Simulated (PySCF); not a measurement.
Gas-phase reaction: Mo2O6 + 2 Cl2 = 2 MoO2Cl2 + O2

Method: PySCF energies plus ideal-gas RRHO corrections (1 bar). † marks an energy on the PBE0/def2-TZVP geometry and frequencies. CCSD(T) freezes the core. Open shells (unrestricted): O2 (multiplicity 3); the rest are closed-shell singlets. B3LYP is the form with VWN-RPA correlation. Mo: scalar-relativistic def2 core potential, no spin-orbit coupling. CCSD(T) isn't extrapolated to the basis-set limit. Warning, large T1 diagnostic: Mo2O6, MoO2Cl2 (CCSD(T)/def2-SVP†).

ωB97M-V/def2-TZVP† gives ΔH°(298 K) = -110 kJ.

Q: What do LDA/def2-TZVP†, B3LYP/def2-TZVP†, CCSD(T)/def2-SVP† give?

A: LDA/def2-TZVP†: -83 kJ; B3LYP/def2-TZVP†: -131 kJ; CCSD(T)/def2-SVP†: -176 kJ. For scale, ΔH°(298 K) is -110 kJ at this level, -127 kJ at ωB97X-V/def2-TZVP†, and runs from -219 to 58 kJ over the 17 levels computed.
